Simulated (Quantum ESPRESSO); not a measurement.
Input and output of a self-consistent single point for Li2S (P1, 3 atoms in the cell) (Quantum ESPRESSO)

Method: PBE, SSSP 1.1.2 efficiency (PBE) pseudopotentials (plane waves; Quantum ESPRESSO 7.5).

The input file:

```fortran
&CONTROL
   calculation = 'scf'
   prefix = 'scf'
   outdir = './out'
   pseudo_dir = './'
   tprnfor = .true.
   tstress = .true.
/
&SYSTEM
   ibrav = 0
   nat = 3
   ntyp = 2
   ecutwfc = 40
   ecutrho = 320
   occupations = 'smearing'
   smearing = 'fermi-dirac'
   degauss = 0.00147
/
&ELECTRONS
   conv_thr = 1.0d-8
/
ATOMIC_SPECIES
Li     6.9400  li_pbe_v1.4.uspp.F.UPF
S     32.0600  s_pbe_v1.4.uspp.F.UPF
ATOMIC_POSITIONS {crystal}
Li    0.2496920000    0.2160720000    0.2586520000
Li    0.7315600000    0.7594370000    0.7287210000
S     0.0187480000    0.0244910000    0.0126270000
K_POINTS {automatic}
5 5 5  0 0 0
CELL_PARAMETERS {angstrom}
   0.0000000000     2.8600000000     2.8600000000
   2.8600000000     0.0000000000     2.8600000000
   2.8600000000     2.8600000000     0.0000000000
```

Output, abridged:

```
     G-vector sticks info
     --------------------
     sticks:   dense  smooth     PW     G-vecs:    dense   smooth      PW
     Sum        1285     649    199                30587    10849    1837

     bravais-lattice index     =            0
     lattice parameter (alat)  =       7.6433  a.u.
     unit-cell volume          =     315.7364 (a.u.)^3
     number of atoms/cell      =            3
     number of atomic types    =            2
     number of electrons       =        12.00
     number of Kohn-Sham states=           10
     kinetic-energy cutoff     =      40.0000  Ry
     charge density cutoff     =     320.0000  Ry
     scf convergence threshold =      1.0E-08
     mixing beta               =       0.7000
     number of iterations used =            8  plain     mixing
     Exchange-correlation=  SLA  PW   PBX  PBC
                           (   1   4   3   4   0   0   0)

     crystal axes: (cart. coord. in units of alat)
               a(1) = (   0.000000   0.707107   0.707107 )
               a(2) = (   0.707107   0.000000   0.707107 )
               a(3) = (   0.707107   0.707107   0.000000 )

     reciprocal axes: (cart. coord. in units 2 pi/alat)
               b(1) = ( -0.707107  0.707107  0.707107 )
               b(2) = (  0.707107 -0.707107  0.707107 )
               b(3) = (  0.707107  0.707107 -0.707107 )

     ./li_pbe_v1.4.uspp.F.UPF
     Pseudo is Ultrasoft, Zval =  3.0
     Using radial grid of  751 points,  5 beta functions with:
     Q(r) pseudized with 10 coefficients,  rinner =    1.150   1.150   1.150

     ./s_pbe_v1.4.uspp.F.UPF
     Pseudo is Ultrasoft + core correction, Zval =  6.0
     Using radial grid of  907 points,  6 beta functions with:
     Q(r) pseudized with  8 coefficients,  rinner =    1.300   1.300   1.300
                                                       1.300   1.300

     atomic species   valence    mass     pseudopotential
     Li                3.00     6.94000     Li( 1.00)
     S                 6.00    32.06000     S ( 1.00)

     No symmetry found

   Cartesian axes

     site n.     atom                  positions (alat units)
         1        Li     tau(   1) = (   0.3356806   0.3594535   0.3293449  )
         2        Li     tau(   2) = (   1.0522866   1.0325746   1.0542941  )
         3        S      tau(   3) = (   0.0262464   0.0221855   0.0305746  )

     number of k points=    63  Fermi-Dirac smearing, width (Ry)=  0.0015
                       cart. coord. in units 2pi/alat
        k(    1) = (   0.0000000   0.0000000   0.0000000), wk =   0.0160000
        k(    2) = (   0.1414214   0.1414214  -0.1414214), wk =   0.0320000
        k(    3) = (   0.2828427   0.2828427  -0.2828427), wk =   0.0320000
   [... 60 lines left out ...]

     Dense  grid:    30587 G-vectors     FFT dimensions: (  45,  45,  45)

     Smooth grid:    10849 G-vectors     FFT dimensions: (  32,  32,  32)

     Initial potential from superposition of free atoms

     starting charge      11.0985, renormalised to      12.0000

     Self-consistent Calculation

     iteration #  1     ecut=    40.00 Ry     beta= 0.70
     Davidson diagonalization with overlap
     ethr =  1.00E-02,  avg # of iterations =  4.1

     Threshold (ethr) on eigenvalues was too large:
     Diagonalizing with lowered threshold

     Davidson diagonalization with overlap
     ethr =  7.10E-04,  avg # of iterations =  1.8

     total energy              =     -53.32262280 Ry
     estimated scf accuracy    <       0.08361754 Ry

     iteration #  2     ecut=    40.00 Ry     beta= 0.70
     Davidson diagonalization with overlap
     ethr =  6.97E-04,  avg # of iterations =  1.0

     total energy              =     -53.32672803 Ry
     estimated scf accuracy    <       0.00612272 Ry

     iteration #  3     ecut=    40.00 Ry     beta= 0.70
     Davidson diagonalization with overlap
     ethr =  5.10E-05,  avg # of iterations =  4.9

     total energy              =     -53.32901735 Ry
     estimated scf accuracy    <       0.00026489 Ry

   [... 2 blocks of this kind left out ...]

     iteration #  6     ecut=    40.00 Ry     beta= 0.70
     Davidson diagonalization with overlap
     ethr =  1.57E-08,  avg # of iterations =  3.4

     total energy              =     -53.32917538 Ry
     estimated scf accuracy    <       0.00000003 Ry

     iteration #  7     ecut=    40.00 Ry     beta= 0.70
     Davidson diagonalization with overlap
     ethr =  2.67E-10,  avg # of iterations =  5.0

     End of self-consistent calculation

          k = 0.0000 0.0000 0.0000 (  1363 PWs)   bands (ev):

   -41.9666 -41.9232  -8.8022   2.0255   2.0746   2.2678   6.3423   8.4294
     8.5458   8.7718

          k = 0.1414 0.1414-0.1414 (  1345 PWs)   bands (ev):

   -41.9624 -41.9269  -8.6770   0.8761   1.9063   2.0755   7.1568   8.6866
     9.0299   9.7512

   [... 61 blocks of this kind left out ...]

     the Fermi energy is     3.9984 ev

!    total energy              =     -53.32917543 Ry
     estimated scf accuracy    <          4.6E-10 Ry
     smearing contrib. (-TS)   =       0.00000000 Ry
     internal energy E=F+TS    =     -53.32917543 Ry

     The total energy is F=E-TS. E is the sum of the following terms:
     one-electron contribution =     -17.91719558 Ry
     hartree contribution      =       9.92846472 Ry
     xc contribution           =     -15.42693225 Ry
     ewald contribution        =     -29.91351232 Ry

     convergence has been achieved in   7 iterations

     Forces acting on atoms (cartesian axes, Ry/au):

     atom    1 type  1   force =     0.01964086    0.01166395    0.02253369
     atom    2 type  1   force =     0.00276622    0.01502334    0.00278194
     atom    3 type  2   force =    -0.02240708   -0.02668729   -0.02531563

     Total force =     0.055909     Total SCF correction =     0.000037

          total   stress  (Ry/bohr**3)                   (kbar)     P=       12.68
   0.00008093   0.00008653   0.00005436           11.90       12.73        8.00
   0.00008653   0.00010544   0.00008777           12.73       15.51       12.91
   0.00005436   0.00008777   0.00007231            8.00       12.91       10.64

   JOB DONE.
```

The run converged in 7 iterations.

The starting cell has typed, rounded lattice constants, without a prior relaxation at this level. Its atoms were displaced at random from the sites of space group no. 225. Forces in this geometry exceed 1 eV/Å.
